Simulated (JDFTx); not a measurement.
An input for JDFTx (a modified build) (Co(100), linear PCM (GLSSA13), water, 0.1 M NaF; bohr, hartree) and the course of its log:

```
lattice \
  4.6946188891 0.0000000000 0.0000000000 \
  0.0000000000 4.6946188891 0.0000000000 \
  0.0000000000 0.0000000000 58.5815098634
coords-type Lattice
ion Co 0.0000000000 0.0000000000 -0.1133325810 0
ion Co 0.5000000000 0.5000000000 -0.0566662900 0
ion Co 0.0000000000 0.0000000000 0.0000000000 0
ion Co 0.5000000000 0.5000000000 0.0566662900 0
ion Co 0.0000000000 0.0000000000 0.1133325810 0
ion-species pseudo/co_pbe_v1.2.upf
elec-cutoff 20 100
elec-ex-corr gga-PBE
coulomb-interaction Slab 001
coulomb-truncation-embed 0 0 0
kpoint-folding 10 10 1
elec-smearing Fermi 0.004
elec-n-bands 58
spintype z-spin
elec-initial-magnetization 8.5 no
initial-magnetic-moments Co 1.7 1.7 1.7 1.7 1.7
elec-initial-charge +0.0308
electronic-scf nIterations 100 energyDiffThreshold 1e-08 mixFraction 0.3
fluid LinearPCM
pcm-variant GLSSA13
fluid-solvent H2O
fluid-cation Na+ 0.1
fluid-anion F- 0.1
fluid-minimize nIterations 400 knormThreshold 1e-11
wavefunction read f0.wfns
elec-initial-eigenvals f0.eigenvals
fluid-initial-state f0.fluidState
dump-name f0_q0.$VAR
dump End State Ecomponents EigStats BandEigs Forces ElecDensity IonicPositions Fillings Kpoints Dtot FluidDebug BoundCharge FluidDensity
```

```
[one cycle in 5 is shown, and the last three; fluid-solver lines are left out]
	FillingsUpdate:  mu: -0.118082739  nElectrons: 85.030800  magneticMoment: [ Abs: 9.55924  Tot: +8.78174 ]
SCF: Cycle:  0   F: -742.985634911607917   dF: +4.506e-01   |Residual|: 2.903e-01   |deigs|: 7.846e-04
	FillingsUpdate:  mu: -0.133856839  nElectrons: 85.030800  magneticMoment: [ Abs: 9.59596  Tot: +8.78139 ]
SCF: Cycle:  5   F: -743.435416075254579   dF: -6.845e-04   |Residual|: 1.446e-02   |deigs|: 2.558e-03
	FillingsUpdate:  mu: -0.145530001  nElectrons: 85.030800  magneticMoment: [ Abs: 9.58236  Tot: +8.78212 ]
SCF: Cycle: 10   F: -743.436557251831573   dF: -1.792e-05   |Residual|: 4.135e-03   |deigs|: 1.080e-03
	FillingsUpdate:  mu: -0.150084728  nElectrons: 85.030800  magneticMoment: [ Abs: 9.57502  Tot: +8.78298 ]
SCF: Cycle: 15   F: -743.436683720007068   dF: -1.245e-05   |Residual|: 1.896e-03   |deigs|: 4.998e-04
	FillingsUpdate:  mu: -0.149514751  nElectrons: 85.030800  magneticMoment: [ Abs: 9.57567  Tot: +8.78409 ]
SCF: Cycle: 20   F: -743.436691444405142   dF: -1.249e-06   |Residual|: 5.138e-04   |deigs|: 9.571e-05
	FillingsUpdate:  mu: -0.150522531  nElectrons: 85.030800  magneticMoment: [ Abs: 9.57427  Tot: +8.78591 ]
SCF: Cycle: 25   F: -743.436694022509869   dF: -4.122e-07   |Residual|: 7.318e-04   |deigs|: 2.713e-04
	FillingsUpdate:  mu: -0.150138921  nElectrons: 85.030800  magneticMoment: [ Abs: 9.57281  Tot: +8.78738 ]
SCF: Cycle: 30   F: -743.436694768822576   dF: +1.933e-07   |Residual|: 6.335e-04   |deigs|: 2.514e-04
	FillingsUpdate:  mu: -0.150443227  nElectrons: 85.030800  magneticMoment: [ Abs: 9.57134  Tot: +8.78821 ]
SCF: Cycle: 35   F: -743.436695726652374   dF: -1.034e-06   |Residual|: 1.867e-04   |deigs|: 6.953e-04
	FillingsUpdate:  mu: -0.150477853  nElectrons: 85.030800  magneticMoment: [ Abs: 9.57154  Tot: +8.78823 ]
SCF: Cycle: 40   F: -743.436695911180891   dF: -1.590e-08   |Residual|: 8.262e-05   |deigs|: 2.132e-04
	FillingsUpdate:  mu: -0.150443874  nElectrons: 85.030800  magneticMoment: [ Abs: 9.57154  Tot: +8.78824 ]
SCF: Cycle: 45   F: -743.436695902308998   dF: +7.565e-09   |Residual|: 8.860e-05   |deigs|: 5.707e-05
	FillingsUpdate:  mu: -0.150437119  nElectrons: 85.030800  magneticMoment: [ Abs: 9.57155  Tot: +8.78832 ]
SCF: Cycle: 50   F: -743.436695897108734   dF: +2.335e-08   |Residual|: 1.184e-04   |deigs|: 7.420e-05
	FillingsUpdate:  mu: -0.150442596  nElectrons: 85.030800  magneticMoment: [ Abs: 9.57157  Tot: +8.78833 ]
SCF: Cycle: 55   F: -743.436695884069991   dF: -5.699e-09   |Residual|: 8.758e-05   |deigs|: 9.647e-06
	FillingsUpdate:  mu: -0.150414344  nElectrons: 85.030800  magneticMoment: [ Abs: 9.57153  Tot: +8.78833 ]
SCF: Cycle: 60   F: -743.436695915483369   dF: -4.285e-08   |Residual|: 1.197e-04   |deigs|: 1.304e-05
	FillingsUpdate:  mu: -0.150423245  nElectrons: 85.030800  magneticMoment: [ Abs: 9.57154  Tot: +8.78833 ]
SCF: Cycle: 65   F: -743.436695901229996   dF: -5.897e-09   |Residual|: 1.566e-04   |deigs|: 2.474e-05
	FillingsUpdate:  mu: -0.150447864  nElectrons: 85.030800  magneticMoment: [ Abs: 9.57151  Tot: +8.78833 ]
SCF: Cycle: 70   F: -743.436695646142311   dF: +4.473e-08   |Residual|: 3.065e-04   |deigs|: 2.472e-05
	FillingsUpdate:  mu: -0.150444949  nElectrons: 85.030800  magneticMoment: [ Abs: 9.57152  Tot: +8.78832 ]
SCF: Cycle: 75   F: -743.436695662695001   dF: -7.191e-10   |Residual|: 2.420e-04   |deigs|: 5.101e-06
	FillingsUpdate:  mu: -0.150444680  nElectrons: 85.030800  magneticMoment: [ Abs: 9.57150  Tot: +8.78830 ]
SCF: Cycle: 80   F: -743.436695621933950   dF: -1.478e-07   |Residual|: 3.369e-04   |deigs|: 4.346e-05
	FillingsUpdate:  mu: -0.150441820  nElectrons: 85.030800  magneticMoment: [ Abs: 9.57151  Tot: +8.78833 ]
SCF: Cycle: 85   F: -743.436695864751982   dF: +2.557e-09   |Residual|: 1.763e-04   |deigs|: 6.804e-06
	FillingsUpdate:  mu: -0.150437005  nElectrons: 85.030800  magneticMoment: [ Abs: 9.57153  Tot: +8.78832 ]
SCF: Cycle: 90   F: -743.436695628369307   dF: -2.649e-08   |Residual|: 2.756e-04   |deigs|: 3.575e-05
	FillingsUpdate:  mu: -0.150420637  nElectrons: 85.030800  magneticMoment: [ Abs: 9.57150  Tot: +8.78832 ]
SCF: Cycle: 95   F: -743.436695734007571   dF: -7.101e-08   |Residual|: 2.834e-04   |deigs|: 1.841e-05
	FillingsUpdate:  mu: -0.150407643  nElectrons: 85.030800  magneticMoment: [ Abs: 9.57150  Tot: +8.78834 ]
SCF: Cycle: 97   F: -743.436695870732137   dF: -4.711e-08   |Residual|: 8.603e-05   |deigs|: 5.493e-05
	FillingsUpdate:  mu: -0.150437803  nElectrons: 85.030800  magneticMoment: [ Abs: 9.57152  Tot: +8.78834 ]
SCF: Cycle: 98   F: -743.436695749671912   dF: +1.211e-07   |Residual|: 2.480e-04   |deigs|: 4.502e-05
	FillingsUpdate:  mu: -0.150440778  nElectrons: 85.030800  magneticMoment: [ Abs: 9.57152  Tot: +8.78834 ]
SCF: Cycle: 99   F: -743.436695792819023   dF: -4.315e-08   |Residual|: 1.896e-04   |deigs|: 2.297e-05
SCF: None of the convergence criteria satisfied after 100 iterations.
IonicMinimize: Iter:   0  F: -743.436695792819023  |grad|_K:  0.000e+00
IonicMinimize: Converged (|grad|_K<1.000000e-04).
```

This run gave no converged result. The loop ran out of cycles short of its threshold. It has stalled and not diverged: the last ten energies span 3e-07 Ha, so the total is near its end, but levels, forces and charges aren't shown converged.
